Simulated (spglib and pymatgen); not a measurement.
GdSnAu in P6₃mc

```cif
data_Au2Gd2Sn2
_chemical_formula_sum 'Gd2 Sn2 Au2'
_space_group_name_H-M_alt 'P63mc'
_space_group_IT_number 186
_space_group_name_Hall 'P 6c -2c'
_cell_length_a 4.69776
_cell_length_b 4.69776
_cell_length_c 7.51579
_cell_angle_alpha 90.000
_cell_angle_beta 90.000
_cell_angle_gamma 120.000
loop_
_atom_site_label
_atom_site_type_symbol
_atom_site_symmetry_multiplicity
_atom_site_Wyckoff_symbol
_atom_site_fract_x
_atom_site_fract_y
_atom_site_fract_z
_atom_site_occupancy
Gd1 Gd 2 a 0.00000 0.00000 0.39948 1
Sn1 Sn 2 b 0.66667 0.33333 0.12344 1
Au1 Au 2 b 0.33333 0.66667 0.22218 1
```

Q: Do the factor-group analysis of the Γ-point phonons.

A: Point group 6mm, 6 atoms in the primitive cell, 18 modes. Γ = 3A1 + 3B1 + 3E1 + 3E2. Acoustic: A1 + E1. IR active: 2A1 + 2E1. Raman active: 2A1 + 2E1 + 3E2. Silent: 3B1. (Labels as in phonopy's character tables, standard setting.)

Structure: Materials Project mp-20434, relaxed with DFT. Worked out with spglib and pymatgen to 0.01 Å.
